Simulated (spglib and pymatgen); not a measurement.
Space group P2₁/c (No. 14); a = 5.087 Å, b = 16.302 Å, c = 5.397 Å, α = 90.00°, β = 102.92°, γ = 90.00°

```csv
atom,site,symmetry,x,y,z
Ca,4e,1,0.6517,0.1765,0.3439
Si,4e,1,0.0189,0.8898,0.0312
Cu,2c,-1,0.0000,0.0000,0.5000
Cu,2b,-1,0.5000,0.5000,0.5000
H,4e,1,0.1698,0.2558,0.0740
H,4e,1,0.3360,0.3277,0.2521
O,4e,1,0.9005,0.2048,0.0242
O,4e,1,0.1527,0.9143,0.3285
O,4e,1,0.1577,0.5541,0.3319
O,4e,1,0.3134,0.1028,0.0353
O,4e,1,0.3502,0.2877,0.1179
```

Question: Do the factor-group analysis of the Γ-point phonons.

Answer: Point group 2/m, 40 atoms in the primitive cell, 120 modes. Γ = 27Ag + 27Bg + 33Au + 33Bu. Acoustic: Au + 2Bu. IR active: 32Au + 31Bu. Raman active: 27Ag + 27Bg. Silent: none. (Labels as in phonopy's character tables, standard setting.)

Question: Which tensor components does the point group allow?

Answer: 
| Property | Result |
|---|---|
| Point group | 2/m |
| Centre of inversion | yes |
| Chiral (Sohncke) group | no |
| Spontaneous polarisation | forbidden |
| Dielectric tensor | 4 independent; non-zero ε11, ε22, ε33, ε13 |
| Piezoelectric tensor | all zero |
| Elastic tensor | 13 independent; non-zero C11, C12, C13, C15, C22, C23, C25, C33, C35, C44, C46, C55, C66 |

(Cartesian frame: b along y, a along x; Voigt indices.)

Structure: Materials Project mp-703515, relaxed with DFT. By spglib and pymatgen, symprec 0.01 Å.
